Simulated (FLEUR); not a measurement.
## Fe2/Cr2/Fe2 (001) trilayer: parallel and opposed starts

Does Fe2/Cr2/Fe2 (001) trilayer prefer parallel or opposed moments?

Method: PBE; all-electron FLAPW film, Dirac cores, scalar-relativistic bands, in FLEUR MaX-R8.1.

## 1. Starting point

The cell holds 6 atoms: 4 Fe and 2 Cr. Cell: a = 2.866 Å, b = 2.866 Å, c = 21.165 Å, α = 90.0°, β = 90.0°, γ = 90.0°. Layers at typed spacings, unrelaxed. Vacuum lies along c.

Structure file:

```xyz
6
Lattice="2.8660 0.0000 0.0000 0.0000 2.8660 0.0000 0.0000 0.0000 21.1650" Properties=species:S:1:pos:R:3
Fe    0.0000    0.0000    7.0000
Fe    1.4330    1.4330    8.4330
Cr    0.0000    0.0000    9.8660
Cr    1.4330    1.4330   11.2990
Fe    0.0000    0.0000   12.7320
Fe    1.4330    1.4330   14.1650
```

It is built of layers of Fe (space group 229) and Cr (space group 229).

## 2. Start 1: ferro ++++

The parallel start is the test of whether parallel moments hold.

inpgen writes inp.xml from crystal.txt; cutoffs, mixing, functional, smearing and local orbitals are then set in the file. The k list default-1 (kpts.xml, not shown) is a Γ-centred 20×20×1 mesh; where the ranks do not divide the number of points, some are split in two of half the weight.

Input file inp.xml:

```
<?xml version="1.0" encoding="UTF-8" standalone="no"?>
<fleurInput fleurInputVersion="0.39">
   <comment>
      Fe4Cr2
   </comment>
   <calculationSetup>
      <cutoffs Kmax="3.68" Gmax="11.0" GmaxXC="11.0" numbands="0"/>
      <scfLoop itmax="170" minDistance="0.00001" maxIterBroyd="15" imix="Anderson" alpha="0.03" precondParam="0.0" spinf="2.0" sdNocoIR="T"/>
      <coreElectrons ctail="T" frcor="F" kcrel="0" coretail_lmax="0"/>
      <xcFunctional name="pbe" relativisticCorrections="F"/>
      <magnetism jspins="2"/>
      <soc l_soc="F" theta="0.0" phi="0.0" spav="F"/>
      <expertModes spex="0" secvar="F"/>
      <geometryOptimization l_f="F" forcealpha="1.0" forcemix="BFGS" epsdisp="0.00001" epsforce="0.00001"/>
      <ldaU l_linMix="F" mixParam="0.05" spinf="1.0"/>
   </calculationSetup>
   <cell>
      <bzIntegration valenceElectrons="92.0" mode="hist" fermiSmearingEnergy="0.00183747">
         <kPointListSelection listName="default-1"/>
         <xi:include xmlns:xi="http://www.w3.org/2001/XInclude" href="kpts.xml"> </xi:include>
      </bzIntegration>
      <xi:include xmlns:xi="http://www.w3.org/2001/XInclude" href="sym.xml"> </xi:include>
      <filmLattice scale="1.0" dVac="18.8" dTilda="21.3">
         <bravaisMatrixFilm>
            <row-1>    5.4159550731035999     0.0000000000000000</row-1>
            <row-2>    0.0000000000000000     5.4159550731035999</row-2>
         </bravaisMatrixFilm>
         <vacuumEnergyParameters vacuum="1" spinUp="-.25" spinDown="-.25"/>
      </filmLattice>
   </cell>
   <atomSpecies>
      <species name="Iron (Fe) 2.801" element="Fe" atomicNumber="26">
         <mtSphere radius="2.23" gridPoints="737" logIncrement="0.016"/>
         <atomicCutoffs lmax="8" lnonsphr="6"/>
         <electronConfig flipSpins="F">
            <coreConfig>(1s1/2) (2s1/2) (2p1/2) (2p3/2)</coreConfig>
            <valenceConfig>(3s1/2) (3p1/2) (3p3/2) (4s1/2) (3d3/2) (3d5/2)</valenceConfig>
            <stateOccupation state="(3d3/2)" spinUp="1.4005" spinDown="0.9995"/>
            <stateOccupation state="(3d5/2)" spinUp="3.0" spinDown="0.6"/>
         </electronConfig>
         <energyParameters s="4" p="4" d="3" f="4"/>
         <lo type="SCLO" l="0" n="3" eDeriv="0"/>
         <lo type="SCLO" l="1" n="3" eDeriv="0"/>
      </species>
      <species name="Chromium (Cr)" element="Cr" atomicNumber="24">
         <mtSphere radius="2.23" gridPoints="737" logIncrement="0.016"/>
         <atomicCutoffs lmax="8" lnonsphr="6"/>
         <electronConfig flipSpins="F">
            <coreConfig>(1s1/2) (2s1/2) (2p1/2) (2p3/2)</coreConfig>
            <valenceConfig>(3s1/2) (3p1/2) (3p3/2) (4s1/2) (3d3/2) (3d5/2)</valenceConfig>
            <stateOccupation state="(4s1/2)" spinUp="0.500000" spinDown="0.500000"/>
            <stateOccupation state="(3d3/2)" spinUp="1.000000" spinDown="1.000000"/>
            <stateOccupation state="(3d5/2)" spinUp="1.500000" spinDown="1.500000"/>
         </electronConfig>
         <energyParameters s="4" p="4" d="3" f="4"/>
         <lo type="SCLO" l="0" n="3" eDeriv="0"/>
         <lo type="SCLO" l="1" n="3" eDeriv="0"/>
      </species>
   </atomSpecies>
   <atomGroups>
      <atomGroup species="Iron (Fe) 2.801">
         <filmPos label="                   1">-1.000/4.000 -1.000/4.000 -6.7699319834</filmPos>
         <filmPos label="                   6">1.000/4.000 1.000/4.000 6.7699319834</filmPos>
         <force calculate="T" relaxXYZ="TTT"/>
      </atomGroup>
      <atomGroup species="Iron (Fe) 2.801">
         <filmPos label="                   2">1.000/4.000 1.000/4.000 -4.0619591901</filmPos>
         <filmPos label="                   5">-1.000/4.000 -1.000/4.000 4.0619591901</filmPos>
         <force calculate="T" relaxXYZ="TTT"/>
      </atomGroup>
      <atomGroup species="Chromium (Cr)">
         <filmPos label="                   3">-1.000/4.000 -1.000/4.000 -1.3539863967</filmPos>
         <filmPos label="                   4">1.000/4.000 1.000/4.000 1.3539863967</filmPos>
         <force calculate="T" relaxXYZ="TTT"/>
      </atomGroup>
   </atomGroups>
   <output dos="F" band="F" slice="F">
      <bandDOS minEnergy="-.5*Htr" maxEnergy="0.5*Htr" sigma="0.015" storeEVData="T"/>
      <plotting iplot="0" polar="F">
         <plot TwoD="T" vec1="  1.0  0.0  0.0" vec2="  0.0  1.0  0.0" vec3="  0.0  0.0  1.0" zero="  0.0  0.0 -0.5" file="plot"/>
      </plotting>
      <moessbauerParams electricFieldGradient="F" isomerShift="F" coreHyperfine="F" valenceHyperfine="F"/>
   </output>
</fleurInput>
```

Input file crystal.txt:

```
Fe4Cr2
&input film=T cartesian=F /
2.86600000000  0.00000000000  0.00000000000
0.00000000000  2.86600000000  0.00000000000
0.00000000000  0.00000000000  1.00000000000
1.8897261246
1.0 1.0 1.0

6
26 0.00000000000  0.00000000000  -6.76993198344 : 2.801
26 0.50000000000  0.50000000000  -4.06195919006 : 2.801
24 0.00000000000  0.00000000000  -1.35398639669
24 0.50000000000  0.50000000000  1.35398639669
26 0.00000000000  0.00000000000  4.06195919006 : 2.801
26 0.50000000000  0.50000000000  6.76993198344 : 2.801

&kpt div1=20 div2=20 div3=1 gamma=T /
```

Started as:

```sh
$ OMP_NUM_THREADS=1 inpgen -f crystal.txt > inpgen.log  # inp.xml is then edited as shown
$ OMP_NUM_THREADS=1 mpirun -n 4 fleur_MPI > fleur.log
```

The log of the run:

```text
Welcome to FLEUR        (www.flapw.de)
      MaX-Release 8.1          (www.max-centre.eu)

 ========== k-point set info ==========
 Selected k-point list: default-1
 k-point list type: mesh
 0 x 0 x 0
 Number of k points: 68

 ------------Calculation Setup---------------------------
 Number of MPI-tasks      :            4
 Number of PE/node        :            4
 Number of OMP-threads    :            1
 k-points in parallel     :            4
 pe's per k-point         :            1
 No of k-point loops      :           17
 Eigenvalue solver        :       lapack
 Number of basis functions:          580
 Approximate size of matrices (H+S) per k-point:         0.005 GB
 --------------------------------------------------------
 Iteration:     1   Distance:      49.38767266 me/bohr^3
 Iteration:     2   Distance:      27.68145903 me/bohr^3
 Iteration:     3   Distance:      21.62422636 me/bohr^3
 Iteration:     4   Distance:      18.97984279 me/bohr^3
 Iteration:     5   Distance:      15.54826223 me/bohr^3
 Iteration:     6   Distance:      11.29864104 me/bohr^3
 Iteration:     7   Distance:       8.50978153 me/bohr^3
 Iteration:     8   Distance:       5.91600188 me/bohr^3
 Iteration:     9   Distance:       5.47527798 me/bohr^3
 Iteration:    10   Distance:       4.64029717 me/bohr^3
[... 29 iterations left out ...]
 Iteration:    40   Distance:       0.00021890 me/bohr^3
 Iteration:    41   Distance:       0.00013191 me/bohr^3
 Iteration:    42   Distance:       0.00006942 me/bohr^3
 Iteration:    43   Distance:       0.00006428 me/bohr^3
 Iteration:    44   Distance:       0.00006367 me/bohr^3
 Iteration:    45   Distance:       0.00006223 me/bohr^3
 Iteration:    46   Distance:       0.00006106 me/bohr^3
 Iteration:    47   Distance:       0.00005693 me/bohr^3
 Iteration:    48   Distance:       0.00002177 me/bohr^3
 Iteration:    49   Distance:       0.00000753 me/bohr^3

 ********************************************************************
 Run finished successfully
 Stop message:
   all done
 ********************************************************************

--- out.xml (last complete iteration) ---
<iteration numberForCurrentRun="   49" overallNumber="   49">
         [... left out ...]
         <bandgap value="0.0000000000" units="eV"/>
         <sumValenceSingleParticleEnergies value="-118.4865830431" units="Htr"/>
         <FermiEnergy value="-0.1366541819" units="Htr"/>
         <valenceDensity>
            <mtCharges spin="1">
               <mtCharge atomType="1" total="8.7059027" s="1.1736131" p="3.0942139" d="4.4305158" f="0.0058483"/>
               <mtCharge atomType="2" total="8.3182112" s="1.1834250" p="3.1549040" d="3.9667193" f="0.0103131"/>
               <mtCharge atomType="3" total="6.0739140" s="1.1475291" p="3.1257964" d="1.7856867" f="0.0119405"/>
            </mtCharges>
            <mtCharges spin="2">
               <mtCharge atomType="1" total="5.7959187" s="1.1570937" p="3.0972451" d="1.5352521" f="0.0051932"/>
               <mtCharge atomType="2" total="6.4387797" s="1.1819128" p="3.1778574" d="2.0671407" f="0.0096834"/>
               <mtCharge atomType="3" total="6.4063627" s="1.1532530" p="3.1447152" d="2.0943913" f="0.0115121"/>
            </mtCharges>
            <spinDependentCharge spin="1" total="50.4361890" interstitial="4.0948001" mtSpheres="46.1960558" vacuum1="0.0726665"/>
            <spinDependentCharge spin="2" total="41.5638112" interstitial="4.1905439" mtSpheres="37.2821221" vacuum1="0.0455726"/>
            <totalCharge value="92.0000002267"/>
         </valenceDensity>
         [... left out ...]
         <allElectronCharges>
            <spinDependentCharge spin="1" total="80.4361890" interstitial="4.0948001" mtSpheres="76.1960558" vacuum1="0.0726665"/>
            <spinDependentCharge spin="2" total="71.5638112" interstitial="4.1905439" mtSpheres="67.2821221" vacuum1="0.0455726"/>
            <totalCharge value="152.0000002280"/>
         </allElectronCharges>
         <magneticMomentsInMTSpheres units="muBohr">
            <globalMagMoment atomType="1" vec="0.00000   0.00000   2.90998"/>
            <localMagMoment atomType="1" vec="0.00000   0.00000   2.90998"/>
            <globalMagMoment atomType="2" vec="0.00000   0.00000   1.87943"/>
            <localMagMoment atomType="2" vec="0.00000   0.00000   1.87943"/>
            <globalMagMoment atomType="3" vec="0.00000   0.00000  -0.33245"/>
            <localMagMoment atomType="3" vec="0.00000   0.00000  -0.33245"/>
         </magneticMomentsInMTSpheres>
         <moessbauerParams unitsHFF="kG" unitsIS="e/bohr^3" unitsEFG="Htr/bohr^2">
         </moessbauerParams>
         <totalEnergy value="    -7192.8733518173" units="Htr">
            <sumOfEigenvalues value="    -4239.0845337450">
               <coreElectrons value="-4120.5979507019"/>
               <valenceElectrons value="-118.4865830431"/>
            </sumOfEigenvalues>
            <densityCoulombPotentialIntegral value="-11108.9296331252"/>
            <densityEffectivePotentialIntegral value="-11525.7554187148"/>
            <chargeDenXCDenIntegral value="-321.2164621851"/>
            <FockExchangeEnergyValence value="0.0000000000"/>
            <FockExchangeEnergyCore value="0.0000000000"/>
            <atomTypeDependentContributions atomType="1">
               <electronNucleiInteractionDifferentMTs value="3035.4984041129"/>
               <MadelungTerm value="-12.5505788023"/>
            </atomTypeDependentContributions>
            <atomTypeDependentContributions atomType="2">
               <electronNucleiInteractionDifferentMTs value="3038.5452659833"/>
               <MadelungTerm value="-9.6296958523"/>
            </atomTypeDependentContributions>
            <atomTypeDependentContributions atomType="3">
               <electronNucleiInteractionDifferentMTs value="2496.5945807824"/>
               <MadelungTerm value="-11.0444325062"/>
            </atomTypeDependentContributions>
            <tkbTimesEntropy value="0.0026620635"/>
            <freeEnergy value="-7192.8760138808"/>
            <extrapolationTo0K value="-7192.8746828491"/>
         </totalEnergy>
         <densityConvergence units="me/bohr^3">
            <chargeDensity spin="1" distance="0.0000058449"/>
            <chargeDensity spin="2" distance="0.0000042577"/>
            <overallChargeDensity distance="0.0000075341"/>
            <spinDensity distance="0.0000069152"/>
         </densityConvergence>
      </iteration>
```

Run time: 4.6 min. Hardware: 4 MPI ranks of Arm Neoverse V1, shared host; peak memory 0.34 GiB.

Spin moment in the muffin-tin sphere by atom:

| atom | spin moment in the muffin-tin sphere (μB) |
| --- | --- |
| Fe1 | 2.91 |
| Fe2 | 1.88 |
| Cr3 | -0.33 |
| Cr4 | -0.33 |
| Fe5 | 1.88 |
| Fe6 | 2.91 |

Read from the output:

| Quantity | Value |
| --- | --- |
| free energy | -195728.1274 eV |
| program's band gap on this mesh (in a metal only a level spacing) | 0 eV |
| magnetization | 8.872 μB |
| final state | ferromagnetic, with opposed induced moments |

After 49 cycles the largest moment stands at 2.91 μB.

(Part 1 of 2 ends here.)

[Logs and program files are shortened in this print: banners, set-up blocks, solver, clock and traceback lines can be left out without a mark of their own.]

[Logs are printed without paths, hosts, clocks, repeated set-up lines and the standing remarks that a program may print on its own settings, such as how far it seeks lower states.]

[Hosts, paths, dates, database ids (printed as entryN), source tags and the programs' standing remarks are cut or masked in the printed files.]

[Where a cell is said to come from a database of computed structures, the database is the Materials Project.]
